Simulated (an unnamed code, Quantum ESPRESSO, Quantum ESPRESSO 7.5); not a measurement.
## Al2SeTe, 1 layer: biaxial strain by an ASE script

Aim: band edges, gap and stiffness of Al2SeTe, 1 layer under biaxial strain.

Calculated with Quantum ESPRESSO 7.5; plane-wave DFT, PBE, GBRV ultrasoft pseudopotentials (geometry by the unnamed code with PAW datasets; geometry under PBE).

## (1) The starting structure

The cell holds 4 atoms: 1 Te, 2 Al and 1 Se. Its edges and angles: a = 3.947 Å, b = 3.947 Å, c = 19.586 Å, α = 90.0°, β = 90.0°, γ = 120.0°. It derives from Al2SeTe. Vacuum lies along c.

## (2) Geometry from the unnamed code

The geometry comes first, from a plane-wave PAW code, so that the later runs on this slab share one structure.

File input.yaml:

```yaml
crystal:
  lattice:
    - [3.9468, 0.0, 0.0]
    - [-1.9734, 3.4180290637, 0.0]
    - [0.0, 0.0, 19.58551648]
  atoms:
    - { symbol: Te, position: [0.3333333333, 0.6666666667, 0.3829360338] }
    - { symbol: Al, position: [0.0, 0.0, 0.4489569883] }
    - { symbol: Al, position: [0.0, 0.0, 0.5725176818] }
    - { symbol: Se, position: [0.3333333333, 0.6666666667, 0.6170639662] }
kpoints:
  mp_grid: { grid: [12, 12, 1] }
hamiltonian:
  xc: pbe
scf:
  occupations: { method: fermi_dirac, width: 0.05 }
  convergence: { dr2_threshold: 1.0e-08 }
efield:
  axis: 3
  dipole_correction: true
  ramp_position: 0.97
  ramp_width: 0.04
relax:
  f_tol: 0.01
  cell: { fix: [c, alpha, beta] }
output:
  write_potential: true
  write_density: true
  volumetric_format: npy
```

Run with:

```
> dft run input.yaml --threads 2 --pin off --max-ram 4096MiB --backend cpu --events-out ev --progress --plain --runs-dir out
```

Numbers of over 12 decimals in the logs are rounded to 6 here.

Output:

```text
Warning: relax.cell: scf.convergence.dr2_threshold = 1e-8 eV is looser than the 4e-10 eV advised for a relaxation that steers and ends on the stress (1e-10 eV for each atom of the cell: 4). What an SCF threshold leaves in a stress goes as its square root, and in the free energy as the threshold itself, and one threshold admits the most on a small cell: [figures from the program's tests cut] Set scf.convergence.dr2_threshold to 4e-10 eV or tighter. The threshold is an SCF's pass mark: one that does not reach it within its budget of iterations ends unconverged, or closes short of it on a stop that the run arms, and scf.convergence.dr2_threshold's page says what that costs each kind of run
Engine: dft, aarch64-unknown-linux-gnu
Pseudopotentials: kind: paw
Pseudopotential: Te, paw, valence charge 16, recommended cutoff 420 eV (normal), Te.paw
Pseudopotential: Al, paw, valence charge 3, recommended cutoff 420 eV (normal), Al.paw
Pseudopotential: Se, paw, valence charge 16, recommended cutoff 420 eV (normal), Se.paw
Functional definition: PBE
  parameter kappa = 0.804
  parameter beta = 0.066725
  exchange = pbe_x(kappa = kappa, mu = beta*pi^2/3)
  correlation = pbe_c(beta = beta)
Crystal: 4 atoms, lattice volume = 264.214 Å³
Basis set: ecut = 420 eV, 5261 PW (Γ), exchange–correlation on 54×54×270 points (8 copies of the dense FFT grid, shifted against one another)
Bands: 23, of which v1, the nominal top of the filled ones, is band 19 counted from 1 (18 counted from 0)
Symmetry: 6 space group operations
Space group: P3m1 (ITA 156), of the structure as read, at distance tolerance 6.4e-5 Å
k-points: 19 of 144 (time reversal used)
Non-local potential: Te, projectors of the file, l = 0: 2, l = 1: 2, l = 2: 2, l = 3: 2
Non-local potential: Al, projectors of the file, l = 0: 2, l = 1: 2, l = 2: 1
Non-local potential: Se, projectors of the file, l = 0: 2, l = 1: 2, l = 2: 3, l = 3: 1
PAW form: soft (Blöchl's): semilocal exchange-correlation on the pseudo side does not see the compensation charge
PAW one-centre angular grid: Te, 590 points (default); XC on 64 Gauss nodes
PAW one-centre angular grid: Al, 110 points (default); XC on 64 Gauss nodes
PAW one-centre angular grid: Se, 590 points (default); XC on 64 Gauss nodes
Initial density: superposition of atomic densities (neutral atoms: chi_scale 0, normalization atom), corrected by the library's trained network
Initial wavefunctions: pseudopotential atomic-orbital guess
Functional: x = pbe(κ = 0.804, μ = 0.219515), c = pbe(β = 0.066725)
SCF iter   1: F=—  HF=-13525.875942 eV  |F-HF|=—  |Δ(HF+E_count)|=         —  Δρ=1.39e-3  dr2=4.43e-2  ethr=1.77e-3  p=-0.027 e·Å  D=-1.84e-2 V/Å  ΔV_dip=0.36 eV  dr2_dipole=2.10e-2  V_vac-E_F(+/−)=4.60/4.24 eV  ⟨swp⟩=8.5  Hψ=2460  notcnv=0
efield: sawtooth ramp at fractional position 0.9700 (set: `efield.ramp_position`, or a place that a band, a saddle search or an elastic batch's reference lends), width 0.0400; the density the first Hamiltonian is built on has a dipole p = -0.027 e·Å; the dipole correction subtracts the counter field D = -1.84e-2 V/Å, which shifts the + side's vacuum level by +0.36 eV against the − side's; the planar-averaged density in the ramp window peaks in size at 1.0e-5 e/Å³
preconditioner: auto → Resta (q_TF=auto, 1.975 Å⁻¹)  ε∞=2.3  [insulator: Δε(μ)=1.448 eV  Ē_g=8.428 eV  σ=0.050 eV  W_gap=1.00  n_scr=42 (ndim 8)  ℏωp=9.7 eV  f_vac=0.574  D(μ)=0.00/eV (n_scr^D=0)  ε∞_Penn≈2.3  vacuum switching on, ρ_ref=5.2e-3 e/Å³]
SCF iter   2: F=—  HF=-13525.872497 eV  |F-HF|=—  |Δ(HF+E_count)|=   3.45e-3  Δρ=1.19e-3  dr2=2.21e-2  ethr=1.16e-4  p=0.030 e·Å  D=2.03e-2 V/Å  ΔV_dip=-0.40 eV  dr2_dipole=8.06e-3  V_vac-E_F(+/−)=4.36/4.76 eV  ⟨swp⟩=3.2  Hψ=789  notcnv=0
SCF iter   3: F=—  HF=-13525.868900 eV  |F-HF|=—  |Δ(HF+E_count)|=   3.60e-3  Δρ=4.81e-4  dr2=9.61e-4  ethr=5.82e-5  p=0.009 e·Å  D=6.03e-3 V/Å  ΔV_dip=-0.12 eV  dr2_dipole=4.55e-5  V_vac-E_F(+/−)=4.46/4.58 eV  ⟨swp⟩=2.3  Hψ=581  notcnv=0
SCF iter   4: F=—  HF=-13525.869397 eV  |F-HF|=—  |Δ(HF+E_count)|=   4.97e-4  Δρ=1.46e-4  dr2=7.30e-5  ethr=2.53e-6  p=0.012 e·Å  D=8.33e-3 V/Å  ΔV_dip=-0.16 eV  dr2_dipole=1.67e-7  V_vac-E_F(+/−)=4.48/4.64 eV  ⟨swp⟩=2.0  Hψ=605  notcnv=0
SCF iter   5: F=—  HF=-13525.869479 eV  |F-HF|=—  |Δ(HF+E_count)|=   8.26e-5  Δρ=4.27e-5  dr2=7.34e-6  ethr=1.92e-7  p=0.012 e·Å  D=8.45e-3 V/Å  ΔV_dip=-0.17 eV  dr2_dipole=2.20e-7  V_vac-E_F(+/−)=4.49/4.65 eV  ⟨swp⟩=2.0  Hψ=588  notcnv=0
SCF iter   6: F=—  HF=-13525.869506 eV  |F-HF|=—  |Δ(HF+E_count)|=   2.63e-5  Δρ=1.25e-5  dr2=5.94e-7  ethr=1.93e-8  p=0.012 e·Å  D=8.35e-3 V/Å  ΔV_dip=-0.16 eV  dr2_dipole=9.33e-10  V_vac-E_F(+/−)=4.49/4.65 eV  ⟨swp⟩=2.6  Hψ=675  notcnv=0
SCF iter   7: F=—  HF=-13525.869506 eV  |F-HF|=—  |Δ(HF+E_count)|=   6.47e-7  Δρ=5.70e-6  dr2=2.89e-7  ethr=1.56e-9  p=0.012 e·Å  D=8.35e-3 V/Å  ΔV_dip=-0.16 eV  dr2_dipole=3.11e-10  V_vac-E_F(+/−)=4.49/4.65 eV  ⟨swp⟩=2.3  Hψ=868  notcnv=0
SCF iter   8: F=-13525.869506 eV  HF=-13525.869506 eV  |F-HF|=7.11e-9  |Δ(HF+E_count)|=   2.71e-8  Δρ=1.17e-6  dr2=5.43e-9  ethr=2.63e-11  p=0.012 e·Å  D=8.33e-3 V/Å  ΔV_dip=-0.16 eV  dr2_dipole=5.73e-11  V_vac-E_F(+/−)=4.49/4.65 eV  ⟨swp⟩=7.9  Hψ=3112  notcnv=0
SCF 1 converged in 8 iterations: F = -13525.869506 eV  dr2 = 5.43e-9
  greatest PAW one-centre occupation: 1.000 electrons in one spin orbital (limit 2), on the Se atom at site 3 (counted from 0), in its partial waves of l = 2
relax step   1: F+E_penalty+E_count = -13525.86950649 eV  Δ(F+E_penalty+E_count) = +0.000e0 eV  max|allowed force component| = 1.234e0 eV/Å  Δτ_max = 0.0000 Å  P = +1.848 GPa  Ω = 264.214 Å³  fix = [c, alpha, beta]  reactions: c +2.886 GPa  (8 SCF iters, accepted)
Crystal: 4 atoms, lattice volume = 265.725 Å³
Initial density: handed on by an earlier stage of this run
Initial wavefunctions: those handed on with the density
iter 1 solved again at ethr=2.76e-4 eV; its pass at ethr=3.10e-3 eV (dr2=1.05e-1 eV) is discarded
SCF iter   1: F=—  HF=-13526.118765 eV  |F-HF|=—  |Δ(HF+E_count)|=         —  Δρ=4.47e-3  dr2=1.07e-1  ethr=2.76e-4  p=0.012 e·Å  D=8.34e-3 V/Å  ΔV_dip=-0.16 eV  dr2_dipole=2.25e-3  V_vac-E_F(+/−)=4.41/4.57 eV  ⟨swp⟩=1.5  Hψ=2719  notcnv=0
[...]
SCF iter   7: F=—  HF=-13526.112273 eV  |F-HF|=—  |Δ(HF+E_count)|=   1.93e-5  Δρ=3.74e-6  dr2=5.10e-8  ethr=1.89e-9  p=-0.015 e·Å  D=-1.06e-2 V/Å  ΔV_dip=0.21 eV  dr2_dipole=1.25e-10  V_vac-E_F(+/−)=4.68/4.48 eV  ⟨swp⟩=2.0  Hψ=775  notcnv=0
SCF iter   8: F=-13526.112273 eV  HF=-13526.112273 eV  |F-HF|=2.26e-9  |Δ(HF+E_count)|=   7.93e-8  Δρ=9.42e-7  dr2=2.54e-9  ethr=2.63e-11  p=-0.015 e·Å  D=-1.06e-2 V/Å  ΔV_dip=0.21 eV  dr2_dipole=3.34e-13  V_vac-E_F(+/−)=4.68/4.48 eV  ⟨swp⟩=9.0  Hψ=2751  notcnv=0
SCF 3 converged in 8 iterations: F = -13526.112273 eV  dr2 = 2.54e-9
relax step   3: F+E_penalty+E_count = -13526.11227298 eV  Δ(F+E_penalty+E_count) = -1.499e-2 eV  max|allowed force component| = 1.387e-1 eV/Å  Δτ_max = 0.0561 Å  P = +0.018 GPa  Ω = 264.978 Å³  energy of the carried Pulay correction = -5.173e-5 eV  fix = [c, alpha, beta]  reactions: c +0.133 GPa  (8 SCF iters, accepted)
[...]
relax step   4: F+E_penalty+E_count = -13526.11331483 eV  Δ(F+E_penalty+E_count) = -1.042e-3 eV  max|allowed force component| = 1.791e-2 eV/Å  Δτ_max = 0.0109 Å  P = -0.004 GPa  Ω = 264.519 Å³  energy of the carried Pulay correction = -2.067e-5 eV  fix = [c, alpha, beta]  reactions: c +0.008 GPa  (7 SCF iters, accepted)
[...]
relax step   5: F+E_penalty+E_count = -13526.11333143 eV  Δ(F+E_penalty+E_count) = -1.659e-5 eV  max|allowed force component| = 1.689e-3 eV/Å  Δτ_max = 0.0010 Å  P = -0.000 GPa  Ω = 264.519 Å³  energy of the carried Pulay correction = -2.065e-5 eV  fix = [c, alpha, beta]  reactions: c +0.001 GPa  (5 SCF iters, accepted)
Initial wavefunctions: pseudopotential atomic-orbital guess (no wavefunctions were taken with the density)
iter 1 solved again at ethr=5.83e-7 eV; its pass at ethr=3.10e-3 eV (dr2=2.22e-4 eV) is discarded
SCF iter   1: F=—  HF=-13526.112898 eV  |F-HF|=—  |Δ(HF+E_count)|=         —  Δρ=3.51e-5  dr2=7.96e-8  ethr=5.83e-7  p=-0.013 e·Å  D=-8.89e-3 V/Å  ΔV_dip=0.17 eV  dr2_dipole=9.63e-12  V_vac-E_F(+/−)=4.65/4.48 eV  ⟨swp⟩=3.7  Hψ=3600  notcnv=0
efield: sawtooth ramp at fractional position 0.9700 (set: `efield.ramp_position`, or a place that a band, a saddle search or an elastic batch's reference lends), width 0.0400; the density the first Hamiltonian is built on has a dipole p = -0.013 e·Å; the dipole correction subtracts the counter field D = -8.89e-3 V/Å, which shifts the + side's vacuum level by +0.17 eV against the − side's; the planar-averaged density in the ramp window peaks in size at 7.8e-6 e/Å³
eigensolver tolerance schedule: the retry pair's looser diagonalisation over-reported the residual by 2781.74 of it (diagonalisation noise at 1.10 of the residual, at the tolerance the schedule requests for it); recorded, not acted on — ethr = c·dr2/N_el stays at c = 1.0e-1
SCF iter   2: F=—  HF=-13526.113177 eV  |F-HF|=—  |Δ(HF+E_count)|=   2.79e-4  Δρ=1.76e-5  dr2=2.01e-8  ethr=2.10e-10  p=-0.013 e·Å  D=-8.88e-3 V/Å  ΔV_dip=0.17 eV  dr2_dipole=1.59e-12  V_vac-E_F(+/−)=4.65/4.48 eV  ⟨swp⟩=3.1  Hψ=949  notcnv=0
SCF iter   3: F=—  HF=-13526.113331 eV  |F-HF|=—  |Δ(HF+E_count)|=   1.54e-4  Δρ=3.90e-6  dr2=3.67e-9  ethr=2.63e-11  p=-0.013 e·Å  D=-8.88e-3 V/Å  ΔV_dip=0.17 eV  dr2_dipole=1.53e-11  V_vac-E_F(+/−)=4.65/4.48 eV  ⟨swp⟩=14.5  Hψ=3180  notcnv=0
SCF iter   4: F=-13526.113352 eV  HF=-13526.113352 eV  |F-HF|=4.85e-7  |Δ(HF+E_count)|=   2.13e-5  Δρ=4.07e-7  dr2=5.12e-10  ethr=9.65e-12  p=-0.013 e·Å  D=-8.88e-3 V/Å  ΔV_dip=0.17 eV  dr2_dipole=1.12e-10  V_vac-E_F(+/−)=4.65/4.48 eV  ⟨swp⟩=7.0  Hψ=2779  notcnv=0
SCF 6 converged in 4 iterations: F = -13526.113352 eV  dr2 = 5.12e-10
relax step   6: F+E_penalty+E_count = -13526.11335241 eV  Δ(F+E_penalty+E_count) = -2.098e-5 eV  max|allowed force component| = 1.669e-3 eV/Å  Δτ_max = 0.0000 Å  P = -0.000 GPa  Ω = 264.519 Å³  fix = [c, alpha, beta]  reactions: c +0.001 GPa  stress off target by 1.34e-3 GPa on what of the cell is left free  SCF on the basis re-selected at this cell (its energy is not comparable with the rows above)  (4 SCF iters)
basis re-selected at this cell: Δ(F+E_penalty+E_count) = -2.098e-5 eV, ΔP = -0.000 GPa vs the last step (what re-selecting the basis moved, of the pressure what is left beyond the Pulay correction that the steps carried, after the strain that the cell walked since its last selection, with what the two solves' SCF thresholds leave and, on support functions, any second-order correction that the steps lacked; it is no m [...]
WARN: The output density's exchange-correlation potential varies sharply where the density is thin. Do not read a vacuum level from v_tot or v_xc, or from such a field of the output density. On a cell that repeats whose density bears no net charge and no dipole along the vacuum's axis use v_es (v_loc + v_h of the components); under efield.dipole_correction with no amplitude use v_es + v_field, which holds any externa [...]
SCF converged after 4 iterations
Free energy (F): -13526.113352 eV
Harris-Foulkes:  -13526.113352 eV  (|F-HF|=4.85e-7)
Internal energy: -13526.113352 eV  (E = F + TS)
E sigma→0 (E₀):  -13526.113352 eV
Fermi energy:    0.037000 eV
Dipole field:    D = -0.008895 V/Å  (p = -0.013003 e·Å, saw-weighted, corrected)
Work function:   Φ+ = 4.6496 eV   Φ− = 4.4754 eV
Levels:          The Fermi level and band energies are counted from a zero that moves with the ramp; work functions are not
--- Per-component energies (eV) ---
  E_band       = -945.273895
  E_kinetic    = 341.967227
  E_local      = -15122.497790  (includes V_loc(G=0)·N_el)
  E_nonlocal   = -884.834373
  E_hartree    = 7573.345793
  E_xc         = -306.237130
  E_vxc        = -257.850476  (∫ρ·V_xc dr)
  E_paw        = -7508.618421  (= ΣΔE_a)
  E_vpaw       = -168.835816  (= ΣTr[D̂ρ^β])
  E_aug_tail   = -0.000778  (compensation charges beyond the density's cutoff)
  E_efield     = 0.000058  (sawtooth field / dipole correction)
  E_vefield    = 0.086189  (∫n·V_field dr)
  E_ewald      = 2380.762063
  E_smearing   = -0.000000  (= −TS)
  E_closure    = -0.000000  (closes the sum)
  Σ components = -13526.113352   (vs F -13526.113352, Δ=0.00e0)
--- Forces (eV/Å), atoms counted from 1 ---
  atom   1  Te    -0.00000000     0.00000000    -0.00139709
  atom   2  Al    -0.00000000    -0.00000000     0.00166999
  atom   3  Al     0.00000000    -0.00000000    -0.00149362
  atom   4  Se     0.00000000     0.00000000     0.00122509
  max |Σ_I F_I| component: 4.36e-6 eV/Å
--- Stress (GPa, compression-positive) ---
       -0.001337      -0.000000       0.000000
        0.000000      -0.001337       0.000000
        0.000000       0.000000       0.001419
  P = ⅓ Tr σ = -0.0004 GPa (-0.004 kbar)
--- Band table (eV; the first three rows and the last of 19) ---
  k-point 0: bands = [... 15 lower, -2.3122, -1.1273, -0.7966, -0.7966, 1.0970, 2.6780, 3.3084, 3.3084]
  k-point 1: bands = [... 15 lower, -2.3917, -1.4022, -1.0178, -0.9255, 1.4818, 2.8750, 3.2490, 3.4434]
  k-point 2: bands = [... 15 lower, -2.5921, -2.4227, -1.2331, -0.9909, 1.9335, 2.4538, 3.5944, 3.7097]
  k-point 18: bands = [... 15 lower, -4.1831, -2.9882, -2.1964, -2.1341, 1.0499, 2.6318, 3.1660, 4.0042]
--- Relaxed structure (5 steps of the walk, 5 accepted, 1 SCFs on fresh bases) ---
  F+E_penalty+E_count = -13526.11335241 eV   max|allowed force component| = 1.669e-3 eV/Å   (the final SCF, on the basis selected at the relaxed cell)
  cell:  # Å, volume = 264.5186 Å³
    - [3.949074, 1.683283357905381e-19, 0]
    - [-1.974537, 3.419999, 0]
    - [0, 0, 19.58551648]
  atoms:
    - { symbol: Te, position: [0.333333, 0.666667, 0.373755] }
    - { symbol: Al, position: [0, -3.700743415524895e-17, 0.443009] }
    - { symbol: Al, position: [0, -3.700743415524895e-17, 0.574648] }
    - { symbol: Se, position: [0.333333, 0.666667, 0.630062] }
```

It took 34 s on 2 threads of Arm Neoverse V1, shared host; peak memory 0.51 GiB; 67 s of CPU time.

Step by step:

| step | energy less that of the first step (eV) | largest force component (eV/Å) | pressure (GPa) | volume (Å³) |
| --- | --- | --- | --- | --- |
| 1 | 0.0000 | 1.2337 | 1.85 | 264.21 |
| 2 | -0.2278 | 0.4425 | 0.23 | 265.73 |
| 3 | -0.2428 | 0.1387 | 0.02 | 264.98 |
| 4 | -0.2438 | 0.0179 | 0.00 | 264.52 |
| 5 | -0.2438 | 0.0017 | 0.00 | 264.52 |
| 6* | -0.2438 | 0.0017 | 0.00 | 264.52 |

Relaxation steps marked * repeat the geometry before them on a plane-wave basis chosen anew for their cell, so energy and pressure can jump there.

Forces are held to the 6 operations that the run works with; a distortion that breaks them can't arise in this run.

| cell as run | before | after | change |
| --- | --- | --- | --- |
| a (Å) | 3.947 | 3.949 | +0.1 % |
| b (Å) | 3.947 | 3.949 | +0.1 % |

The atoms that moved most (Å, along periodic axes as changes of fractional coordinates times the final cell, across vacuum about the mean position):

| atom | dx | dy | dz | length |
| --- | --- | --- | --- | --- |
| Se4 | 0.000 | 0.000 | 0.255 | 0.255 |
| Te1 | 0.000 | 0.000 | -0.180 | 0.180 |
| Al2 | 0.000 | 0.000 | -0.116 | 0.116 |
| Al3 | 0.000 | 0.000 | 0.042 | 0.042 |

The relaxed structure:

```xyz
4
Lattice="3.9491 0.0000 0.0000 -1.9745 3.4200 0.0000 0.0000 0.0000 19.5855" Properties=species:S:1:pos:R:3
Te    0.0000    2.2800    7.3202
Al    0.0000    0.0000    8.6766
Al    0.0000    0.0000   11.2548
Se    0.0000    2.2800   12.3401
```

Numbers from this step:

| Item | Value |
| --- | --- |
| free energy | -13526.1134 eV |
| Fermi energy | 0.03700 eV |
| gap by band count | 1.695 eV |
| symmetry operations | 6 |
| dipole along the normal | -0.01300 e·Å |
| vacuum level at the upper face over a Fermi level inside the gap | 4.650 eV |
| vacuum level at the lower face over a Fermi level inside the gap | 4.475 eV |

[end of part 1 of 2]

[Logs are printed without paths, hosts, clocks, repeated set-up lines and the standing remarks that a program may print on its own settings, such as how far it seeks lower states.]

[Hosts, paths, dates, database ids (printed as entryN), source tags and the programs' standing remarks are cut or masked in the printed files.]

[Maps of the electrostatic potential energy from the unnamed code leave out the sawtooth potential of an applied field or a dipole correction, so their vacuum need not be flat; planar profiles and work functions include it.]
